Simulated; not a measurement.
**Lattice dynamics of CaSe2 (built on the sites of a database entry of BaO2)**

Task: relax CaSe2 (built on the sites of a database entry of BaO2), then find its harmonic phonons.

Program: an electronic-structure code. Level of theory: DFT PBE+D3(BJ), scalar-relativistic, plane waves, PAW. Results are calculated unless marked as measured.

The structure was built from a prototype and need not be the compound's stable phase.

**1. Starting point**

It takes space group I4/mmm (No. 139, tetragonal). The conventional cell has a = 3.637 Å, b = 3.637 Å, c = 6.486 Å, α = 90.00°, β = 90.00°, γ = 90.00°. Ca has 10 Se at 2.53 to 2.67 Å nearest. Nearest to Se lie 1 Se at 1.42 Å and 5 Ca at 2.53 to 2.67 Å. Farther neighbours and most contacts between anions are not listed.

**2. Rough relaxation**

The start is far from rest, so a relaxation with loose tolerances brings it close first.

The input, input.yaml:

```yaml
crystal:
  lattice:
    - [-1.81863, 1.81863, 3.24278]
    - [1.81863, -1.81863, 3.24278]
    - [1.81863, 1.81863, -3.24278]
  atoms:
    - { symbol: Ca, position: [0.0, 0.0, 0.0] }
    - { symbol: Se, position: [0.3907, 0.3907, 0.0] }
    - { symbol: Se, position: [0.6093, 0.6093, 0.0] }
kpoints:
  mp_grid: { grid: [8, 8, 8] }
hamiltonian:
  xc: pbe
  dispersion: d3bj
scf:
  occupations: { method: gaussian, width: 0.1 }
output:
  forces: true
  stress: true
  eigenvalues: true
relax:
  adjacent_minimum: "off"
  f_tol: 0.05
  max_steps: 80
  cell: { stress_tol: 0.5 }
```

Command:

```console
dft run input.yaml --threads 4 --pin off --max-ram 7168MiB --backend cpu --events-out ev --progress --plain --runs-dir out
```

Numbers of over 12 decimals in the logs are rounded to 6 here.

Log:

```text
The last accepted step is kept in <dir> (removed where the run ends without a failure and the disk answers)
Engine: dft, aarch64-unknown-linux-gnu
Pseudopotentials: kind: paw
Pseudopotential: Ca, paw, valence charge 10, recommended cutoff 420 eV (normal), Ca.paw
Pseudopotential: Se, paw, valence charge 16, recommended cutoff 420 eV (normal), Se.paw
Functional definition: PBE
  parameter kappa = 0.804
[...]
F+E_penalty+E_count = -12759.52512276 eV   max|allowed force component| = 3.192e-3 eV/Å   (the final SCF, on the basis selected at the relaxed cell)
  cell:  # Å, volume = 75.5686 Å³
    - [-1.952643, 1.952643, 4.954909]
    - [1.952643, -1.952643, 4.954909]
    - [1.952643, 1.952643, -4.954909]
  atoms:
    - { symbol: Ca, position: [-2.228956168237337e-19, -2.228956168237415e-19, 0] }
    - { symbol: Se, position: [0.375984, 0.375984, 0] }
    - { symbol: Se, position: [0.624016, 0.624016, 0] }
[key lines of the parts left out:]
SCF converged after 6 iterations
Free energy (F): -12759.525123 eV
Fermi energy:    8.457396 eV
P = ⅓ Tr σ = -0.0152 GPa (-0.152 kbar)
```

Elapsed: 44 s, on 4 threads of Arm Neoverse N1, shared host; peak memory 0.45 GiB.

Step by step:

| step | energy less that of the first step (eV) | largest force component (eV/Å) | pressure (GPa) | volume (Å³) |
| --- | --- | --- | --- | --- |
| 1 | 0.0000 | 96.5326 | 213.10 | 42.90 |
| 2 | -20.4066 | 14.1800 | 89.06 | 44.58 |
| 3 | -23.1369 | 8.0576 | 57.89 | 48.61 |
| 4 | -24.9526 | 3.6309 | 37.59 | 52.26 |
| 5 | -26.0507 | 2.9080 | 21.45 | 58.43 |
| 6 | -26.7096 | 1.4247 | 12.48 | 61.83 |
| 7 | -27.0748 | 0.3460 | 5.84 | 64.78 |
| 8 | -27.2367 | 0.3156 | 3.09 | 66.08 |
| 9 | -27.2746 | 0.1416 | -0.66 | 67.85 |
| 10 | -27.2777 | 0.0099 | 0.06 | 67.55 |
| 11* | -27.5111 | 0.0272 | 3.39 | 67.55 |
| 12 | -27.6136 | 0.0145 | 2.23 | 69.60 |
| 13 | -27.6680 | 0.0220 | 1.19 | 71.98 |
| 14 | -27.6860 | 0.0041 | 0.33 | 74.29 |
| 15 | -27.6880 | 0.0034 | -0.02 | 75.57 |
| 16* | -27.6887 | 0.0032 | -0.02 | 75.57 |

Relaxation steps marked * repeat the geometry before them on a plane-wave basis chosen anew for their cell, so energy and pressure can jump there.

The run keeps the 16 symmetry operations that it works with, so distortions that break them were not tested.

| cell as run | before | after | change |
| --- | --- | --- | --- |
| a (Å) | 4.139 | 5.672 | +37.1 % |
| b (Å) | 4.139 | 5.672 | +37.1 % |
| c (Å) | 4.139 | 5.672 | +37.1 % |
| α (°) | 127.87 | 139.73 | +9.3 % |
| β (°) | 127.87 | 139.73 | +9.3 % |
| γ (°) | 76.84 | 58.26 | -24.2 % |
| volume (Å³/atom) | 14.30 | 25.19 | +76.1 % |

The atoms that moved most (Å, as changes of fractional coordinates times the final cell):

| atom | dx | dy | dz | length |
| --- | --- | --- | --- | --- |
| Se3 | 0.000 | 0.000 | 0.146 | 0.146 |
| Se2 | 0.000 | 0.000 | -0.146 | 0.146 |

The relaxed structure:

```
Ca Se
1.0
    -1.95264    1.95264    4.95491
     1.95264   -1.95264    4.95491
     1.95264    1.95264   -4.95491
Ca Se
1 2
Direct
  0.00000 0.00000 0.00000
  0.37598 0.37598 0.00000
  0.62402 0.62402 0.00000
```

This step gave:

- pressure: -0.01515 GPa
- volume per atom: 25.19 Å³
- gap on the k-mesh: 0.1873 eV
- direct gap on mesh: 0.4094 eV

In this step the volume went from 14.30 to 25.19 Å³/atom.

**3. Relaxation**

Harmonic phonons are second derivatives at a point where the forces vanish, and they are wanted at zero stress, so atoms and cell are relaxed first.

The input, input.yaml:

```yaml
crystal:
  lattice:
    - [-1.9526432584, 1.9526432584, 4.9549085658]
    - [1.9526432584, -1.9526432584, 4.9549085658]
    - [1.9526432584, 1.9526432584, -4.9549085658]
  atoms:
    - { symbol: Ca, position: [0.0, 0.0, 0.0] }
    - { symbol: Se, position: [0.3759838866, 0.3759838866, 0.0] }
    - { symbol: Se, position: [0.6240161134, 0.6240161134, 0.0] }
kpoints:
  mp_grid: { grid: [12, 12, 12] }
hamiltonian:
  xc: pbe
  dispersion: d3bj
scf:
  occupations: { method: gaussian, width: 0.01 }
output:
  forces: true
  stress: true
  eigenvalues: true
  write_density: true
  write_potential: true
  elf: true
  volumetric_format: npy
relax:
  adjacent_minimum: "off"
  f_tol: 0.005
  max_steps: 80
  cell: { stress_tol: 0.05 }
```

Log:

```text
[...]
Crystal: 3 atoms, lattice volume = 75.569 Å³
Basis set: ecut = 420 eV, 1517 PW (Γ), exchange–correlation on 80×80×80 points (8 copies of the dense FFT grid, shifted against one another)
Bands: 26, of which v1, the nominal top of the filled ones, is band 21 counted from 1 (20 counted from 0)
Symmetry: 16 space group operations
[...]
k-points: 163 of 1728
[...]
SCF iter   1: F=—  HF=-12759.527042 eV  |F-HF|=—  |Δ(HF+E_count)|=         —  Δρ=2.69e-3  dr2=9.63e-3  ethr=1.77e-3  ⟨swp⟩=7.3  Hψ=21414  notcnv=0
[...]
SCF iter   6: F=-12759.525584 eV  HF=-12759.525584 eV  |F-HF|=5.60e-8  |Δ(HF+E_count)|=   3.90e-7  Δρ=1.06e-5  dr2=8.97e-8  ethr=2.38e-10  ⟨swp⟩=9.4  Hψ=31485  notcnv=0
SCF 1 converged in 6 iterations: F = -12759.525584 eV  dr2 = 8.97e-8
[...]
relax step   1: F+E_penalty+E_count = -12759.52558407 eV  Δ(F+E_penalty+E_count) = +0.000e0 eV  max|allowed force component| = 3.770e-3 eV/Å  Δτ_max = 0.0000 Å  P = -0.019 GPa  Ω = 75.569 Å³  (6 SCF iters, dr2 threshold 1.00e-7 eV, accepted)
[...]
SCF iter   1: F=—  HF=-12759.525587 eV  |F-HF|=—  |Δ(HF+E_count)|=         —  Δρ=1.06e-5  dr2=8.54e-8  ethr=5.38e-7  ⟨swp⟩=2.4  Hψ=30656  notcnv=0
eigensolver tolerance schedule: the retry pair's looser diagonalisation over-reported the residual by 2644.89 of it (diagonalisation noise at 0.85 of the residual, at the tolerance the schedule requests for it); recorded, not acted on — ethr = c·dr2/N_el stays at c = 1.0e-1
[...]
SCF iter   2: F=—  HF=-12759.525584 eV  |F-HF|=—  |Δ(HF+E_count)|=   3.02e-6  Δρ=3.25e-6  dr2=6.22e-9  ethr=2.03e-10  ⟨swp⟩=3.0  Hψ=8134  notcnv=0
[...]
SCF iter   6: F=-12759.525584 eV  HF=-12759.525584 eV  |F-HF|=1.82e-12  |Δ(HF+E_count)|=  2.55e-11  Δρ=3.20e-8  dr2=5.73e-13  ethr=1.00e-12  ⟨swp⟩=4.0  Hψ=18912  notcnv=0
SCF 2 converged in 6 iterations: F = -12759.525584 eV  dr2 = 5.73e-13
relax step   2: F+E_penalty+E_count = -12759.52558411 eV  Δ(F+E_penalty+E_count) = -4.148e-8 eV  max|allowed force component| = 3.681e-3 eV/Å  Δτ_max = 0.0000 Å  P = -0.019 GPa  Ω = 75.569 Å³  stress off target by 3.41e-2 GPa  SCF on the basis re-selected at this cell (its energy is not comparable with the rows above)  (6 SCF iters)
[...]
SCF converged after 6 iterations
Free energy (F): -12759.525584 eV
[...]
Internal energy: -12759.525584 eV  (E = F + TS)
E sigma→0 (E₀):  -12759.525584 eV
Fermi energy:    8.422874 eV
[...]
--- Forces (eV/Å), atoms counted from 1 ---
  atom   1  Ca    -0.00000000     0.00000000    -0.00000000
  atom   2  Se    -0.00000000     0.00000000    -0.00368124
  atom   3  Se     0.00000000    -0.00000000     0.00368124
  max |Σ_I F_I| component: 5.20e-18 eV/Å
--- Stress (GPa, compression-positive) ---
       -0.034062      -0.000000      -0.000000
       -0.000000      -0.034062       0.000000
       -0.000000       0.000000       0.012257
  P = ⅓ Tr σ = -0.0186 GPa (-0.186 kbar)
--- Band table (eV; the first three rows and the last of 163) ---
  k-point 0: bands = [... 17 lower, 6.4250, 6.4250, 7.0790, 7.0790, 9.7545, 10.0791, 11.4254, 12.1358, ... 1 higher]
  k-point 1: bands = [... 17 lower, 6.0061, 6.2162, 6.8876, 7.0799, 10.1017, 10.1326, 11.8094, 12.5047, ... 1 higher]
  k-point 2: bands = [... 17 lower, 5.2719, 5.7917, 6.4316, 7.0352, 10.2347, 11.0260, 11.9910, 12.7559, ... 1 higher]
  k-point 162: bands = [... 17 lower, 5.8343, 5.8343, 8.0987, 8.0987, 8.5080, 9.5429, 10.8258, 12.1788, ... 1 higher]
--- Relaxed structure (1 steps of the walk, 1 accepted, 1 SCFs on fresh bases) ---
[...]
cell:  # Å, volume = 75.5686 Å³
    - [-1.9526432584, 1.9526432584, 4.9549085658]
    - [1.9526432584, -1.9526432584, 4.9549085658]
    - [1.9526432584, 1.9526432584, -4.9549085658]
  atoms:
    - { symbol: Ca, position: [0.0, 0.0, 0.0] }
    - { symbol: Se, position: [0.3759838866, 0.3759838866, 0.0] }
    - { symbol: Se, position: [0.6240161134, 0.6240161134, 0.0] }
```

Elapsed: 23 s, on 4 threads; peak memory 0.58 GiB; 89 s of CPU time.

Little changed from the start: no atom moved by 0.005 Å and no cell edge by 0.1 %.

This step gave:

```yaml
pressure: -0.01862 GPa
gap_on_the_k_mesh: 0.1711 eV
direct_gap_on_mesh: 0.4093 eV
```

Electrostatic potential energy in the ab plane of the cell as run, not the conventional one, at fractional z = 0.000, with atoms of Ca and Se within 0.2 Å of it. With pseudopotentials it is smooth inside the atoms' cores, unlike the true potential.

Ten even steps from '0' (-42 eV) to '9' (12 eV), each cell a mean:
```
0037999999999850
1137899999999975
6567899877899998
8888998655689999
9999998667658999
9999998667866899
9998778856775799
9986555775665799
9986676578666899
9997678658888999
9998567757999999
9999856657999889
8999987668998777
5789999889998633
0479999999998510
0058999999998610
```
Columns run along a (5.7 Å; values clipped at the 3rd and 97th percentile), rows up along b (5.7 Å). Atoms in or near the plane, at fractional coordinates: Ca at (0.00, 0.00), Se at (0.38, 0.38), Se at (0.62, 0.62).

Valence density in the ab plane of the cell as run, not the conventional one, at fractional z = 0.000, with atoms of Ca and Se within 0.2 Å of it. It is the smooth field of the valence electrons, not physical close to the nuclei.

Ten steps, logarithmic in the rise over the least value, from '_' (0 e/Å³) to '@' (33 e/Å³), each cell a mean:
```
**++==..____________________--++
==++--..______....__________..--
::::::..____....::....__________
____________..::--==--..________
____________..::++##**--..______
______........::++@@@@**--..____
____....::::....--##@@##==..____
____..::====--::::--++++--::..__
____..::++%%##==::..::::::....__
______::++@@@@##--..........____
______..--##@@%%==::..__________
________..--++++==::..__________
__________..::::::....____......
--..__________......______::--==
++--..____________________::++++
**++--____________________::==**
```
Columns run along a (5.7 Å), rows up along b (5.7 Å). Atoms in or near the plane, at fractional coordinates: Ca at (0.00, 0.00), Se at (0.38, 0.38), Se at (0.62, 0.62).

ELF in the ab plane of the cell as run, not the conventional one, at fractional z = 0.000, with atoms of Ca and Se within 0.2 Å of it. It is the smooth field of the valence electrons, not physical close to the nuclei.

Ten even steps from '_' (0.02) to '@' (0.85), each cell a mean:
```
@@@@@@==__--++==::..______::%%@@
@@@@@@==__==%%%%##++::______::%%
++##**::__++@@@@@@%%**--..____::
__....____==%%@@@@%%%%##==..____
....::::::--##%%##++**%%##--____
::**%%%%**++++##**::..**%%**::__
..##@@@@@@##******==::++%%%%++..
..++@@@@@@##**********##@@@@##::
__--%%@@%%====******##%%@@@@%%==
__..**%%##--..==****++##%%@@%%++
____--**%%++--==####++--==++==--
______--**%%##%%@@@@**::________
..____..--**%%@@@@@@%%::__::====
##--______--**%%@@@@%%::..**@@@@
@@%%--______..--++##**....##@@@@
@@@@##..________....::..__++@@@@
```
Columns run along a (5.7 Å), rows up along b (5.7 Å). Atoms in or near the plane, at fractional coordinates: Ca at (0.00, 0.00), Se at (0.38, 0.38), Se at (0.62, 0.62).

In this step the volume went from 25.19 to 25.19 Å³/atom.

**4. Relaxing to small forces for the phonons**

Phonons need a cell at rest on their own settings, so the relaxation is repeated with tight tolerances on forces and stress on the k mesh and occupations of the first response run.

Changes to input.yaml since step 3:

```diff
@@ -20,10 +20,6 @@
   eigenvalues: true
-  write_density: true
-  write_potential: true
-  elf: true
-  volumetric_format: npy
 relax:
   adjacent_minimum: "off"
-  f_tol: 0.005
-  max_steps: 80
-  cell: { stress_tol: 0.05 }
+  f_tol: 0.001
+  max_steps: 60
+  cell: { stress_tol: 0.01 }
```

Log:

```text
[...]
--- Relaxed structure (3 steps of the walk, 3 accepted, 1 SCFs on fresh bases) ---
[...]
cell:  # Å, volume = 75.5169 Å³
    - [-1.952108, 1.952108, 4.954234]
    - [1.952108, -1.952108, 4.954234]
    - [1.952108, 1.952108, -4.954234]
  atoms:
    - { symbol: Ca, position: [0, 0, 0] }
    - { symbol: Se, position: [0.375941, 0.375941, 0] }
    - { symbol: Se, position: [0.624059, 0.624059, 0] }
[key lines of the parts left out:]
SCF converged after 9 iterations
Free energy (F): -12759.525590 eV
Fermi energy:    8.429659 eV
P = ⅓ Tr σ = 0.0002 GPa (0.002 kbar)
```

The job ended after 38 s (4 threads; peak memory 0.56 GiB; 2.2 min of CPU time).

Little changed from the start: no atom moved by 0.005 Å and no cell edge by 0.1 %.

Numbers from this step:

```
pressure           : 1.72e-4 GPa
gap on the k-mesh  : 0.1676 eV
volume per atom    : 25.17 Å³
direct gap on mesh : 0.4061 eV
```

The largest force component left is 0.096 meV/Å and the pressure is 0.000 GPa, within the tolerances set. The cell now holds 25.17 Å³/atom.

**5. Zone-centre response**

The zone centre comes first: it holds the modes that light can see, as far as symmetry allows. No field response is asked.

input.yaml, the sections that differ from step 4:

```yaml
crystal:
  lattice:
    - [-1.9521082189, 1.9521082189, 4.9542337987]
    - [1.9521082189, -1.9521082189, 4.9542337987]
    - [1.9521082189, 1.9521082189, -4.9542337987]
  atoms:
    - { symbol: Ca, position: [0.0, 0.0, 0.0] }
    - { symbol: Se, position: [0.3759413487, 0.3759413487, 0.0] }
    - { symbol: Se, position: [0.6240586513, 0.6240586513, 0.0] }
output:
  eigenvalues: true
phonons:
  method: dfpt
# kpoints, hamiltonian, scf: as in step 4
# relax: removed
```

Log:

```text
zone centre: on kpoints.mp_grid the ground state, and the responses unless they are solved on pairs of k-points, stand on 280 of the mesh's 1728 k-points, reduced under 4 symmetry operations, with k and −k counted as one. Each operation leaves every solved displacement unchanged or reverses it
[...]
Crystal: 3 atoms, lattice volume = 75.517 Å³
Basis set: ecut = 420 eV, 1517 PW (Γ), exchange–correlation on 80×80×80 points (8 copies of the dense FFT grid, shifted against one another)
Bands: 26, of which v1, the nominal top of the filled ones, is band 21 counted from 1 (20 counted from 0)
Symmetry: 16 space group operations
k-points: 280 of 1728 (irreducible under 4 space group operations, time reversal used)
[...]
SCF iter   1: F=—  HF=-12759.527030 eV  |F-HF|=—  |Δ(HF+E_count)|=         —  Δρ=2.70e-3  dr2=9.69e-3  ethr=1.77e-3  ⟨swp⟩=7.4  Hψ=36869  notcnv=0
[...]
SCF iter   9: F=-12759.525590 eV  HF=-12759.525590 eV  |F-HF|=0.00e0  |Δ(HF+E_count)|=  6.73e-11  Δρ=7.27e-8  dr2=2.65e-12  ethr=1.00e-12  ⟨swp⟩=9.1  Hψ=39348  notcnv=0
SCF 1 converged in 9 iterations: F = -12759.525590 eV  dr2 = 2.65e-12
[...]
DFPT response loops at Γ: preconditioner auto → Resta (q_TF=auto, 2.474 Å⁻¹)  ε∞=18.9 (no band partly filled); β = 1.00, the filter's whole step (`scf.mixing.beta` (0.50) is not read by the response loops at its default; to damp them type it under 1.00, their step now; it binds the ground state too); Broyden in place of MSR1
SCF converged after 9 iterations
Free energy (F): -12759.525590 eV
[...]
Internal energy: -12759.525590 eV  (E = F + TS)
E sigma→0 (E₀):  -12759.525590 eV
Fermi energy:    8.429659 eV
[...]
--- Band table (eV; the first three rows and the last of 280) ---
  k-point 0: bands = [... 17 lower, 6.4356, 6.4356, 7.0857, 7.0857, 9.7623, 10.0849, 11.4388, 12.1464, ... 1 higher]
  k-point 1: bands = [... 17 lower, 6.0162, 6.2265, 6.8940, 7.0865, 10.1077, 10.1409, 11.8223, 12.5164, ... 1 higher]
  k-point 2: bands = [... 17 lower, 5.2811, 5.8013, 6.4374, 7.0416, 10.2412, 11.0352, 12.0024, 12.7674, ... 1 higher]
  k-point 279: bands = [... 17 lower, 5.8435, 5.8435, 8.1070, 8.1070, 8.5131, 9.5505, 10.8357, 12.1894, ... 1 higher]
--- Phonons (Γ-DFPT): 4 representative perturbations + reference, on 280 of 1728 k-points (Σ response iterations 12) ---
  k mesh reduced under 4 symmetry operations, with k and −k counted as one. Each operation leaves every solved displacement unchanged or reverses it
  ASR residual: 8.047e-5 → 0.000e0 eV/Å²; symmetrization residual: 6.067e-6 eV/Å²
  pairwise dispersion correction: d3bj (s6 = 1.0, s8 = 0.7875, a1 = 0.4289, a2_bohr = 4.4407), with the weights of each atom's references fixed at the reference crystal's, and the forces and stress that the weights' published response gives there kept as a pressure on the atom's counted neighbours (hamiltonian.dispersion)
  ASR residual per site (eV/Å²): 8.05e-5 4.35e-5 4.35e-5
  Γ frequencies (cm⁻¹): -18.37 -18.37 0.00 0.00 0.00 145.86 164.64 164.64 249.34
  non-analytic LO–TO correction: not included (Born effective charges unavailable; polar crystals: no LO–TO splitting at Γ)
```

Wall time 2.8 min (4 threads); peak memory 1.8 GiB.

The column dr2 measures how far the density is from self-consistency, as an energy; F and HF (Harris–Foulkes) agree once it is small.

This step gave:

- sum-rule residual before enforcement: 8.05e-5 eV/Å²
- point group: 4/mmm
- highest optical mode at the zone centre (no LO-TO term): 249.3 cm⁻¹
- lowest optical zone-centre mode: -18.37 cm⁻¹

Without the LO-TO term. Patterns of degenerate modes are one choice out of their space. The modes at Γ (shares of kinetic energy by element, %) (negative means imaginary):

| mode | frequency (cm⁻¹) | symmetry | Ca % | Se % |
| --- | --- | --- | --- | --- |
| 1 | -18.4 | Eg | 0 | 100 |
| 2 | -18.4 | Eg | 0 | 100 |
| 3 | 0.0 | acoustic | 20 | 80 |
| 4 | 0.0 | acoustic | 20 | 80 |
| 5 | 0.0 | acoustic | 20 | 80 |
| 6 | 145.9 | A2u | 80 | 20 |
| 7 | 164.6 | Eu | 80 | 20 |
| 8 | 164.6 | Eu | 80 | 20 |
| 9 | 249.3 | A1g | 0 | 100 |

Displacements in mode 1 (-18.4 cm⁻¹), the largest set to 1:
```
Ca1  0.00  0.00  0.00
Se2 -0.25 -1.00  0.00
Se3  0.25  1.00  0.00
```

Displacements in mode 9 (249.3 cm⁻¹), the largest set to 1:
```
Ca1  0.00  0.00  0.00
Se2  0.00  0.00 -1.00
Se3  0.00  0.00  1.00
```

Before it was imposed, the acoustic sum rule was missed by 8.0e-5 eV/Å². Small misses are needed for a sound result but don't prove that mesh and cutoff are converged. The lowest optical mode is imaginary, 18.4i cm⁻¹, so the energy falls along it.

(Continued in part 2 of 2.)

[Logs are printed without paths, hosts, clocks, repeated set-up lines and the standing remarks that a program may print on its own settings, such as how far it seeks lower states.]

[Hosts, paths, dates, database ids (printed as entryN), source tags and the programs' standing remarks are cut or masked in the printed files.]
